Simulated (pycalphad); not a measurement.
An equivalent pycalphad script:

```python
from pycalphad import Database, equilibrium, calculate, variables as v
import numpy as np
db = Database('COST507.tdb')
comps = ['MG', 'CR', 'MN', 'VA']
phases = ['BCC_A2', 'CBCC_A12', 'CR3MN5', 'CUB_A13', 'FCC_A1', 'HCP_A3', 'HIGH_SIGMA', 'LIQUID', 'SIGMA']
eq = equilibrium(db, comps, phases, {v.X('CR'): 0.003, v.X('MN'): 0.0214, v.T: np.arange(1650, 349, -40), v.P: 101325, v.N: 1}, output=['HM', 'SM'])
```

All values are pycalphad results on the COST 507 light-alloy database (1999) (1 atm), not direct measurements. No gas phase is included, though pure Mg would boil below 1377 °C. These are 1990s assessments: newer ones move some temperatures and phases. Not assessed as a whole: an extrapolation from subsystems, which can miss ternary compounds. Phase fractions are per mole of atoms. Kinetics are ignored, which matters at the lower temperatures.

Results at three of the temperatures:

```
T = 1010.00 K, P = 101325 Pa, N = 1 mol of atoms
G = -48021 J/mol, H = 29381 J/mol, S = 76.64 J/(mol K)  (SER reference)
chemical potentials (J/mol): Mg -47963, Cr -54151, Mn -49812
phase             fraction      x(Mg)      x(Cr)      x(Mn)
LIQUID              0.9864     0.9890   1.91e-06     0.0110
SIGMA               0.0136       none     0.2208     0.7792
```

```
T = 850.00 K, P = 101325 Pa, N = 1 mol of atoms
G = -36888 J/mol, H = 15607 J/mol, S = 61.76 J/(mol K)  (SER reference)
chemical potentials (J/mol): Mg -36825, Cr -49207, Mn -38035
phase             fraction      x(Mg)      x(Cr)      x(Mn)
HCP_A3              0.9812     0.9943   2.03e-06     0.0057
SIGMA               0.0111       none     0.2118     0.7882
CBCC_A12            0.0077   3.09e-05     0.0830     0.9169
```

```
T = 450.00 K, P = 101325 Pa, N = 1 mol of atoms
G = -15613 J/mol, H = 3857 J/mol, S = 43.27 J/(mol K)  (SER reference)
chemical potentials (J/mol): Mg -15553, Cr -33962, Mn -15747
phase             fraction      x(Mg)      x(Cr)      x(Mn)
HCP_A3              0.9757     0.9999   4.88e-08   5.35e-05
CBCC_A12            0.0160   3.58e-09     0.0606     0.9394
SIGMA               0.0084       none     0.2428     0.7572
```

Changes of the phase set, refined by bisection:

| T (°C) | phases above | phases below |
|---|---|---|
| 921.2 | bcc + liquid | bcc + CR3MN5 + liquid |
| 912.4 | bcc + CR3MN5 + liquid | CR3MN5 + liquid |
| 898.1 | CR3MN5 + liquid | CR3MN5 + liquid + SIGMA |
| 853.1 | CR3MN5 + liquid + SIGMA | liquid + SIGMA |
| 689.3 | liquid + SIGMA | α-Mn + liquid + SIGMA |
| 650.6 | α-Mn + liquid + SIGMA | α-Mn + hcp + SIGMA |

Database names, with the compositions (at.%) that they take in these runs: CR3MN5: Mn 62 Cr 38; SIGMA: Mn 72-80 Cr 20-28. HCP_A3 is hcp; CBCC_A12 is α-Mn. An entry "none" or "no" means that the model of the phase leaves that element out.
